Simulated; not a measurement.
# Variants of one calculation on MoP (P-6m2, 2 atoms in the cell)

```
MoP
1.0
    3.32250     0.00000     0.00000
   -1.66125     2.87737     0.00000
    0.00000     0.00000     3.24260
Mo P
1 1
Direct
  0.00000   0.00000   0.00000
  0.66667   0.33333   0.50000
```

Base run A: PBEsol, default PAW files made with PBE, self-consistent single point.

Its settings: kpoints.mp_grid.grid = 11 11 10; hamiltonian.xc = pbesol; hamiltonian.pseudopotentials = {kind: paw} (the program's default PAW files); scf.occupations.method = cold; scf.occupations.width = 0.136 eV.

The starting cell was generated: these elements placed on a structure prototype, without a prior relaxation; it need not be a known phase or ordering of this composition. Spin polarisation is off; with an odd number of electrons in the cell that forces a metal, and a magnetic state may lie lower. In the base run, with a pressure of about -18 GPa the cell is away from its equilibrium volume at this level. The program's pressure includes its estimate of the finite-basis (Pulay) stress.

ΔF is the free energy per atom less that of run A. A dash stands where there is no value to compare (another energy zero or no entropy term, no result, no spin, no clean gap, or a mesh too coarse for one). Total energies depend on the potentials, the functional and any Hubbard or dispersion term, so they are compared only between runs that share all of them.

Run A gave: pressure (GPa) -17.86; k-points 96; valence electrons 19.

Runs:
- B: scf.convergence.dr2_threshold: default (1e-07 eV) → 0.0001 eV
- C: scf.occupations.width: 0.136 eV → 0.002 eV
- D: crystal.symmetry.detect: default → false
- E: hamiltonian.xc: pbesol → revpbe; hamiltonian.dispersion: default → d4 [revPBE-D4]
- F: 2 x 2 x 1 supercell, mesh divided and rounded up; kpoints.mp_grid.grid: 11 11 10 → 6 6 10
- G: scf.occupations.width: 0.136 eV → 0.3 eV
- H: scf.mixing.algorithm: default (the program chose MSR1) → broyden; scf.mixing.beta: default → 1
- I: basis.precision: default → f64
- J: scf.mixing.preconditioner: default (the program chose none) → kerker

What does run E change against A?

The pressure goes from -17.86 to -19.81 GPa.

```json
[
 {"run": "A", "ΔF (meV/atom)": "0.00", "pressure (GPa)": "-17.86", "k-points": "96", "valence electrons": "19"},
 {"run": "B", "ΔF (meV/atom)": "0.00", "pressure (GPa)": "-17.87", "k-points": "96", "valence electrons": "19"},
 {"run": "C", "ΔF (meV/atom)": "0.13", "pressure (GPa)": "-17.86", "k-points": "96", "valence electrons": "19"},
 {"run": "D", "ΔF (meV/atom)": "0.00", "pressure (GPa)": "-17.86", "k-points": "606", "valence electrons": "19"},
 {"run": "E", "ΔF (meV/atom)": "–", "pressure (GPa)": "-19.81", "k-points": "96", "valence electrons": "19"},
 {"run": "F", "ΔF (meV/atom)": "1.43", "pressure (GPa)": "-17.86", "k-points": "42", "valence electrons": "76"},
 {"run": "G", "ΔF (meV/atom)": "1.09", "pressure (GPa)": "-17.89", "k-points": "96", "valence electrons": "19"},
 {"run": "H", "ΔF (meV/atom)": "0.00", "pressure (GPa)": "-17.87", "k-points": "96", "valence electrons": "19"},
 {"run": "I", "ΔF (meV/atom)": "0.00", "pressure (GPa)": "-17.86", "k-points": "96", "valence electrons": "19"},
 {"run": "J", "ΔF (meV/atom)": "0.00", "pressure (GPa)": "-17.87", "k-points": "96", "valence electrons": "19"}
]
```

Keys are those of the program.
